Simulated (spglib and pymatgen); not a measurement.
Space group P-3m1 (No. 164); a = 6.298 Å, b = 6.298 Å, c = 5.103 Å, α = 90.00°, β = 90.00°, γ = 120.00°

| atom | site | symmetry | x | y | z |
|---|---|---|---|---|---|
| Cs | 2d | 3m. | 0.3333 | 0.6667 | 0.2287 |
| Li | 1a | -3m. | 0.0000 | 0.0000 | 0.0000 |
| Al | 1b | -3m. | 0.0000 | 0.0000 | 0.5000 |
| F | 6i | .m. | 0.2683 | 0.1341 | 0.2819 |

Q: How many optical modes are there at Γ, of which symmetry, and which show in IR and Raman spectra?

A: Point group -3m, 10 atoms in the primitive cell, 30 modes. Γ = 3A1g + A2g + 4Eg + A1u + 5A2u + 6Eu. Acoustic: A2u + Eu. IR active: 4A2u + 5Eu. Raman active: 3A1g + 4Eg. Silent: A2g + A1u. (Labels as in phonopy's character tables, standard setting.)

Structure: Materials Project mp-1206808, relaxed with DFT. Analysis: spglib and pymatgen, 0.01 Å.
